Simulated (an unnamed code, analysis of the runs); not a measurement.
# Conductance against length: trans-(CH=CH)1 chain with nitrile ends, between Au (111) faces with adatoms, and longer members, part 3 of 6

Aim: the decay constant of the conductance with molecular length.

unnamed code; DFT PBE, plane waves, PAW; relaxation of a junction, electrodes held but for their tips (the session's first sound run).

So far, conductance of the junction (G₀): step 3 (the open system, 55 atoms, molecule oligoene 1, nitrile …) 0.129.

## Step 5: Relaxing the junction, 59 atoms, molecule oligoene 2, nitrile ends, units 2

This step: DFT PBE, plane waves, PAW; relaxation of a junction, electrodes held but for their tips (unnamed code).

System of this step: trans-(CH=CH)2 chain with nitrile ends, between Au (111) faces with adatoms. The cell holds 59 atoms: 47 Au, 2 N, 6 C and 4 H. Cell: a = 8.825 Å, b = 8.825 Å, c = 26.736 Å, α = 90.0°, β = 90.0°, γ = 60.0°. Electrodes: Au (111) 3x3 face with an adatom; the apex atoms were set 12.662 Å apart; the free molecule is N#C/C=C/C=C/C#N. Regions: lower lead, 28 atoms (28 Au); bridge, 12 atoms (2 N, 6 C and 4 H); upper lead, 19 atoms (19 Au). The structure is stacked along c, and the current runs across the ab planes.

The bridge and the electrodes' tips relax, while 45 atoms stay at the lead's spacing, so that the ends still repeat as a lead.

input.yaml

```yaml
crystal:
  lattice:
    - [8.8246926292, 0.0, 0.0]
    - [4.4123463146, 7.6424079975, 0.0]
    - [0.0, 0.0, 26.7361518113]
  atoms:
    - { symbol: Au, position: [0.833333333, 0.833333333, 0.0] }
    - { symbol: Au, position: [0.833333333, 0.166666667, 0.0] }
    - { symbol: Au, position: [0.833333333, 0.5, 0.0] }
    - { symbol: Au, position: [0.166666667, 0.833333333, 0.0] }
    - { symbol: Au, position: [0.166666667, 0.166666667, 0.0] }
    - { symbol: Au, position: [0.166666667, 0.5, 0.0] }
    - { symbol: Au, position: [0.5, 0.833333333, 0.0] }
    - { symbol: Au, position: [0.5, 0.166666667, 0.0] }
    - { symbol: Au, position: [0.5, 0.5, 0.0] }
    - { symbol: Au, position: [0.944444444, 0.944444444, 0.089832566] }
    - { symbol: Au, position: [0.944444444, 0.277777778, 0.089832566] }
    - { symbol: Au, position: [0.944444444, 0.611111111, 0.089832566] }
    - { symbol: Au, position: [0.277777778, 0.944444444, 0.089832566] }
    - { symbol: Au, position: [0.277777778, 0.277777778, 0.089832566] }
    - { symbol: Au, position: [0.277777778, 0.611111111, 0.089832566] }
    - { symbol: Au, position: [0.611111111, 0.944444444, 0.089832566] }
    - { symbol: Au, position: [0.611111111, 0.277777778, 0.089832566] }
    - { symbol: Au, position: [0.611111111, 0.611111111, 0.089832566] }
    - { symbol: Au, position: [0.055555556, 0.055555556, 0.179665132] }
    - { symbol: Au, position: [0.055555556, 0.388888889, 0.179665132] }
    - { symbol: Au, position: [0.055555556, 0.722222222, 0.179665132] }
    - { symbol: Au, position: [0.388888889, 0.055555556, 0.179665132] }
    - { symbol: Au, position: [0.388888889, 0.388888889, 0.179665132] }
    - { symbol: Au, position: [0.388888889, 0.722222222, 0.179665132] }
    - { symbol: Au, position: [0.722222222, 0.055555556, 0.179665132] }
    - { symbol: Au, position: [0.722222222, 0.388888889, 0.179665132] }
    - { symbol: Au, position: [0.722222222, 0.722222222, 0.179665132] }
    - { symbol: Au, position: [0.5, 0.5, 0.263209418] }
    - { symbol: "N", position: [0.453877602, 0.500000048, 0.344641545] }
    - { symbol: C, position: [0.429735294, 0.500000074, 0.387266378] }
    - { symbol: C, position: [0.400601928, 0.500000098, 0.439557288] }
    - { symbol: C, position: [0.513172369, 0.500000145, 0.473285802] }
    - { symbol: C, position: [0.486827462, 0.500000148, 0.526714197] }
    - { symbol: C, position: [0.599397952, 0.500000101, 0.560442711] }
    - { symbol: C, position: [0.570264615, 0.500000075, 0.612733621] }
    - { symbol: "N", position: [0.546122338, 0.500000049, 0.655358454] }
    - { symbol: H, position: [0.282561875, 0.500000062, 0.45084162] }
    - { symbol: H, position: [0.630533645, 0.500000171, 0.46052425] }
    - { symbol: H, position: [0.369466159, 0.500000177, 0.539475749] }
    - { symbol: H, position: [0.71743804, 0.500000064, 0.549158378] }
    - { symbol: Au, position: [0.5, 0.5, 0.736790582] }
    - { symbol: Au, position: [0.277777778, 0.277777778, 0.820334868] }
    - { symbol: Au, position: [0.277777778, 0.611111111, 0.820334868] }
    - { symbol: Au, position: [0.277777778, 0.944444444, 0.820334868] }
    - { symbol: Au, position: [0.611111111, 0.277777778, 0.820334868] }
    - { symbol: Au, position: [0.611111111, 0.611111111, 0.820334868] }
    - { symbol: Au, position: [0.611111111, 0.944444444, 0.820334868] }
    - { symbol: Au, position: [0.944444444, 0.277777778, 0.820334868] }
    - { symbol: Au, position: [0.944444444, 0.611111111, 0.820334868] }
    - { symbol: Au, position: [0.944444444, 0.944444444, 0.820334868] }
    - { symbol: Au, position: [0.388888889, 0.388888889, 0.910167434] }
    - { symbol: Au, position: [0.388888889, 0.722222222, 0.910167434] }
    - { symbol: Au, position: [0.388888889, 0.055555556, 0.910167434] }
    - { symbol: Au, position: [0.722222222, 0.388888889, 0.910167434] }
    - { symbol: Au, position: [0.722222222, 0.722222222, 0.910167434] }
    - { symbol: Au, position: [0.722222222, 0.055555556, 0.910167434] }
    - { symbol: Au, position: [0.055555556, 0.388888889, 0.910167434] }
    - { symbol: Au, position: [0.055555556, 0.722222222, 0.910167434] }
    - { symbol: Au, position: [0.055555556, 0.055555556, 0.910167434] }
kpoints:
  mp_grid: { grid: [2, 2, 1] }
scf:
  occupations: { method: fermi_dirac, width: 0.1 }
hamiltonian:
  xc: pbe
relax:
  constraints:
    - { sites: [0, 1, 2, 3, 4, 5, 6, 7, 8, 9, 10, 11, 12, 13, 14, 15, 16, 17, 18, 19, 20, 21, 22, 23, 24, 25, 26, 41, 42, 43, 44, 45, 46, 47, 48, 49, 50, 51, 52, 53, 54, 55, 56, 57, 58] }
  f_tol: 0.05
  max_steps: 35
```

Run with:

```bash
$ dft run input.yaml --threads 16 --pin off --max-ram 61440MiB --backend cuda --events-out ev --progress --plain --runs-dir out --max-vram 78GiB
```

Numbers of over 12 decimals in the logs are rounded to 6 here.

Output:

```text
Warning: the atoms were moved onto the symmetric positions of the space group found under crystal.symmetry.tolerance 1.0e-5 (fractional; no operation is sought that the atoms, as they stand in a round, miss by more than twice it, and no atom is moved by as much as it), and the run uses the moved positions. Before a round's move an operation carried an atom to 2.35e-6 Å from where it should land, the largest such dist [...]
[...]
SCF 1 converged in 10 iterations: F = -620344.825491 eV  dr2 = 4.23e-5
[...]
- { symbol: N, position: [0.510758, 0.500156, 0.659011] }
    - { symbol: H, position: [0.302783, 0.496348, 0.441785] }
    - { symbol: H, position: [0.643189, 0.502442, 0.466631] }
    - { symbol: H, position: [0.356811, 0.497558, 0.533369] }
    - { symbol: H, position: [0.697217, 0.503652, 0.558215] }
[...]
- { symbol: Au, position: [0.722222222, 0.055556, 0.910167434] }
    - { symbol: Au, position: [0.055556, 0.388889, 0.910167434] }
    - { symbol: Au, position: [0.055556, 0.722222222, 0.910167434] }
    - { symbol: Au, position: [0.055556, 0.055556, 0.910167434] }
[key lines of the parts left out:]
SCF converged after 7 iterations
```

Run time: 11 s. Hardware: 1 × NVIDIA GB200 with 16 threads of Arm Neoverse V2, shared host; peak memory 1.7 GiB.

The steps of the relaxation:

```
step  energy less that of the first step (eV)  largest force component (eV/Å)
   1                                   0.0000                          1.8856
   2                                  -0.1522                          1.0371
   3                                  -0.2142                          0.5099
   4                                  -0.2391                          0.1248
   5                                  -0.2420                          0.0854
   6                                  -0.2429                          0.0453
```

The atoms that moved most (Å):

```
atom      dx      dy      dz  length
 N29   0.311  -0.001  -0.098   0.326
 N36  -0.311   0.001   0.098   0.326
 C30   0.294  -0.005  -0.086   0.306
 C35  -0.294   0.005   0.086   0.306
 H37   0.162  -0.028  -0.242   0.293
 H40  -0.162   0.028   0.242   0.293
 C31   0.197  -0.010  -0.130   0.236
 C34  -0.197   0.010   0.130   0.236
```

The largest force component on a free atom ends at 0.045 eV/Å, under the limit of 0.05. The apex atoms end 12.70 Å apart, and their nearest bridge atoms lie at 2.10 Å (Au–N) and 2.10 Å (Au–N).

## Step 6: The open system, 59 atoms, molecule oligoene 2, nitrile ends, units 2

This step: DFT PBE, plane waves, PAW; transmission of a junction between electrodes (unnamed code).

The transmission is computed for this geometry in the same way.

input.yaml: that of step 5 with these lines changed.

```diff
@@ -33,16 +33,16 @@
     - { symbol: Au, position: [0.722222222, 0.722222222, 0.179665132] }
-    - { symbol: Au, position: [0.5, 0.5, 0.263209418] }
-    - { symbol: "N", position: [0.453877602, 0.500000048, 0.344641545] }
-    - { symbol: C, position: [0.429735294, 0.500000074, 0.387266378] }
-    - { symbol: C, position: [0.400601928, 0.500000098, 0.439557288] }
-    - { symbol: C, position: [0.513172369, 0.500000145, 0.473285802] }
-    - { symbol: C, position: [0.486827462, 0.500000148, 0.526714197] }
-    - { symbol: C, position: [0.599397952, 0.500000101, 0.560442711] }
-    - { symbol: C, position: [0.570264615, 0.500000075, 0.612733621] }
-    - { symbol: "N", position: [0.546122338, 0.500000049, 0.655358454] }
-    - { symbol: H, position: [0.282561875, 0.500000062, 0.45084162] }
-    - { symbol: H, position: [0.630533645, 0.500000171, 0.46052425] }
-    - { symbol: H, position: [0.369466159, 0.500000177, 0.539475749] }
-    - { symbol: H, position: [0.71743804, 0.500000064, 0.549158378] }
-    - { symbol: Au, position: [0.5, 0.5, 0.736790582] }
+    - { symbol: Au, position: [0.4990257114, 0.5023672261, 0.2624803793] }
+    - { symbol: "N", position: [0.4892420962, 0.4998436098, 0.3409890139] }
+    - { symbol: C, position: [0.4633751963, 0.4993584572, 0.3840503363] }
+    - { symbol: C, position: [0.4235711944, 0.4987284433, 0.4346932986] }
+    - { symbol: C, position: [0.5227476907, 0.5004108765, 0.4745884067] }
+    - { symbol: C, position: [0.4772523093, 0.4995891235, 0.5254115933] }
+    - { symbol: C, position: [0.5764288056, 0.5012715567, 0.5653067014] }
+    - { symbol: C, position: [0.5366248037, 0.5006415428, 0.6159496637] }
+    - { symbol: "N", position: [0.5107579038, 0.5001563902, 0.6590109861] }
+    - { symbol: H, position: [0.302783016, 0.49634762, 0.4417849837] }
+    - { symbol: H, position: [0.6431894779, 0.5024421893, 0.4666306512] }
+    - { symbol: H, position: [0.3568105221, 0.4975578107, 0.5333693488] }
+    - { symbol: H, position: [0.697216984, 0.50365238, 0.5582150163] }
+    - { symbol: Au, position: [0.5009742886, 0.4976327739, 0.7375196207] }
     - { symbol: Au, position: [0.277777778, 0.277777778, 0.820334868] }
@@ -66,3 +66,3 @@
 kpoints:
-  mp_grid: { grid: [2, 2, 1] }
+  mp_grid: { grid: [4, 4, 1] }
 scf:
@@ -71,6 +71,7 @@
   xc: pbe
-relax:
-  constraints:
-    - { sites: [0, 1, 2, 3, 4, 5, 6, 7, 8, 9, 10, 11, 12, 13, 14, 15, 16, 17, 18, 19, 20, 21, 22, 23, 24, 25, 26, 41, 42, 43, 44, 45, 46, 47, 48, 49, 50, 51, 52, 53, 54, 55, 56, 57, 58] }
-  f_tol: 0.05
-  max_steps: 35
+output:
+  transmission: { leads: [[50, 8]], e_range: [-0.7, 0.7], de: 0.035, kmesh: [4, 4] }
+  dos: { projected: true, e_range: [-5, 4] }
+  write_potential: true
+  write_density: true
+  volumetric_format: npy
```

Output:

```text
[...]
Crystal: 59 atoms, lattice volume = 1803.137 Å³
Basis set: ecut = 420 eV, 35315 PW (Γ)
Bands: 559, of which v1, the nominal top of the filled ones, is band 466 counted from 1 (465 counted from 0)
Symmetry: 2 space group operations
[...]
k-points: 10 of 16
[...]
transmission: 351 of 390 steps passed
[...]
SCF converged after 13 iterations
[...]
--- Transmission ---
  basis      : 595 plane waves across, 39 finite elements along
  points     : 10, standing for a mesh of 4 x 4
  on the GPU : 10 of these points
[...]
filled         : 51.3 meV under the level at which it is neutral
    channels       : 7.437500e0 a spin
[...]
junction   : crystal 0 to crystal 0, 0.50 to 24.84 Å
    transmission   : 8.245971e-2 a spin
[...]
resistance     : 6.4543e-2 Ω µm² beyond half of each lead's own
```

It took 3.6 min on 1 × NVIDIA GB200 with 16 threads; peak memory 15 GiB; 29 min of CPU time.

The transmission, one spin by energy, zero at the Fermi level:

energy (eV), log10 transmission, one spin and a bar from the least value:
```
   -0.700       -2.6 
   -0.665       -2.6 
   -0.595       -2.5 #
   -0.560       -2.5 #
   -0.490       -2.4 ##
   -0.455       -2.4 ##
   -0.420       -2.3 ###
   -0.350       -2.2 #####
   -0.315       -2.1 #####
   -0.280       -2.1 ######
   -0.210       -1.9 ########
   -0.175       -1.8 #########
   -0.105       -1.6 ############
   -0.070       -1.4 ##############
   -0.035       -1.3 ################
    0.000       -1.1 ##################
    0.035       -0.8 #####################
    0.070       -0.5 ##########################
    0.105       -0.1 ##############################
    0.140       -0.1 ##############################
    0.175       -0.4 ##########################
    0.210       -0.8 ######################
    0.280       -1.2 #################
    0.315       -1.3 ###############
    0.350       -1.5 #############
    0.420       -1.7 ##########
    0.455       -1.8 #########
    0.490       -1.9 ########
    0.560       -2.0 #######
    0.595       -2.1 ######
    0.665       -2.2 #####
    0.700       -2.2 #####
```

The conductance is 0.133 G₀; the transmission at the nearest energy alone would give 0.0825 G₀, so T(E) varies within the thermal window. The conductance is 1.0 times that of the last run that gave one. The lead's Hamiltonian steps by 36.4 meV, which the program calls too much for a lead. The largest term of the program's error estimate is 139 %, from the distance to neutral.

## Step 7: Landauer integrals, 59 atoms

This step: Landauer integrals over the computed T(E), interpolated linearly between its energies (analysis of the runs above).

T(E) held rigid; rough near sharp steps of T(E). The conductance at 300 K by shift of the leads' level:

```
shift of the leads' level (eV)  conductance at 300 K (G₀)
                        -0.350                    0.00639
                        -0.300                    0.00806
                        -0.250                     0.0106
                        -0.200                     0.0145
                        -0.150                     0.0212
                        -0.100                     0.0338
                        -0.050                     0.0618
                         0.000                      0.134
                         0.050                      0.313
                         0.100                      0.552
                         0.150                      0.540
                         0.200                      0.303
                         0.250                      0.138
                         0.300                     0.0683
                         0.350                     0.0384
```

The thermopower is -130 μV/K. The Lorenz ratio is 1.12, where the Wiedemann-Franz law gives 1. These values rest on a semilocal level alignment and on the mesh across the current. Moving the level by up to 0.1 eV either way gives -130 to -34 μV/K.

(Part 3 of 6 ends here.)

[Logs are printed without paths, hosts, clocks, repeated set-up lines and the standing remarks that a program may print on its own settings, such as how far it seeks lower states.]

[Hosts, paths, dates, database ids (printed as entryN), source tags and the programs' standing remarks are cut or masked in the printed files.]
